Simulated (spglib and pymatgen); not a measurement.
NaOsO$_{3}$ structure problem

This cell was written in a non-standard basis with a shifted origin.

```xyz
10
Lattice="-0.1978 0.8048 -5.3208 -2.8941 4.0766 -2.0008 4.3336 1.7933 -2.6148" Properties=species:S:1:pos:R:3 pbc="T T T"
Na     1.8579     2.2982    -3.0750
Na    -1.7560     3.4398    -2.7680
O      0.1009     4.9950    -6.4759
O     -1.8394     3.7792    -5.0119
O      0.6374     4.0174    -3.9188
O     -0.5355     1.7207    -1.9243
O     -0.1967     1.5478    -4.6879
O      1.7435     2.7636    -6.1519
Os    -0.0479     3.2714    -5.5819
Os     3.5659     2.1297    -5.8889
```

Problem. Find the space group, the conventional cell and the occupied Wyckoff positions.

Solution. Trigonal, point group -3m, Pearson symbol hR10; the primitive cell holds 10 atoms. Sites, in one of the equivalent choices of origin:

Space group R-3c, hexagonal axes (No. 167); a = b = 5.3849 Å, c = 13.1341 Å, α = β = 90.00°, γ = 120.00°

```tsv
atom	site	symmetry	x	y	z
Na	6a	32	0.0000	0.0000	0.2500
Os	6b	-3.	0.0000	0.0000	0.0000
O	18e	.2	0.5783	0.5783	0.2500
```

The structure is the DFT-relaxed one (GGA, GGA+U or r2SCAN) of Materials Project entry mp-998624. By spglib and pymatgen, symprec 0.01 Å.
